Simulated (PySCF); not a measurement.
Gas-phase reaction: SiCl₃ + SiCl + O₂ → 2 SiOCl₂

Computed with PySCF and rigid-rotor harmonic-oscillator thermochemistry at 1 bar. † marks an energy on the PBE0/def2-TZVP geometry and frequencies. CCSD(T) freezes the core. Open shells (unrestricted): SiCl₃ (multiplicity 2), SiCl (multiplicity 2), O₂ (multiplicity 3); the rest are closed-shell singlets. Spin-orbit splitting is ignored; it lowers the true energy and changes the entropy of SiCl. B3LYP is the form with VWN-RPA correlation. SiOCl₂: computed as isolated molecules; such fragments, hydroxides, amides, oligomers or adducts are transient or little studied in the gas. CCSD(T) isn't extrapolated to the basis-set limit.

CCSD(T)/def2-TZVPP† gives ΔH°(298 K) = -721 kJ.

**Question.** What do BLYP/def2-TZVP†, B3LYP/def2-TZVP†, PBE0/def2-SVP† give?

**Answer.** BLYP/def2-TZVP†: -673 kJ; B3LYP/def2-TZVP†: -678 kJ; PBE0/def2-SVP†: -594 kJ. For scale, ΔH°(298 K) is -721 kJ at this level, -718 kJ at ωB97M-V/def2-TZVP†, and runs from -1229 to -475 kJ over the 20 levels computed.
